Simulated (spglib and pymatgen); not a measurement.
```cif
data_Ge8Nd2Ni4Tb2
_chemical_formula_sum 'Tb2 Nd2 Ni4 Ge8'
_space_group_name_H-M_alt 'Amm2'
_space_group_IT_number 38
_space_group_name_Hall 'A 2 -2'
_cell_length_a 4.22034
_cell_length_b 4.17356
_cell_length_c 16.68680
_cell_angle_alpha 90.000
_cell_angle_beta 90.000
_cell_angle_gamma 90.000
loop_
_atom_site_label
_atom_site_type_symbol
_atom_site_symmetry_multiplicity
_atom_site_Wyckoff_symbol
_atom_site_fract_x
_atom_site_fract_y
_atom_site_fract_z
_atom_site_occupancy
Tb1 Tb 2 a 0.00000 0.00000 0.89154 1
Nd1 Nd 2 b 0.50000 0.50000 0.60760 1
Ni1 Ni 2 b 0.50000 0.50000 0.82000 1
Ni2 Ni 2 a 0.00000 0.00000 0.68073 1
Ge1 Ge 2 b 0.50000 0.50000 0.24944 1
Ge2 Ge 2 a 0.00000 0.00000 0.25276 1
Ge3 Ge 2 b 0.50000 0.50000 0.95719 1
Ge4 Ge 2 a 0.00000 0.00000 0.54074 1
```

### Question
What layers does a cut along (010) meet, and what is the surface unit cell?

### Answer
Surface mesh 4.220 Å × 16.687 Å, angle 90.0°, area 70.42 Å². The stacking repeats (up to a lateral shift) every 2.087 Å. Layers (atoms within 0.1 Å grouped), per mesh:

| layer | height (Å) | atoms | gap to next (Å) |
|---|---|---|---|
| 1 | 0.00 | Ge4 Nd Ni2 Tb | 2.09 |

Coordinates from mp-1217497 of the Materials Project (computed, not measured). Worked out with spglib and pymatgen to 0.01 Å.
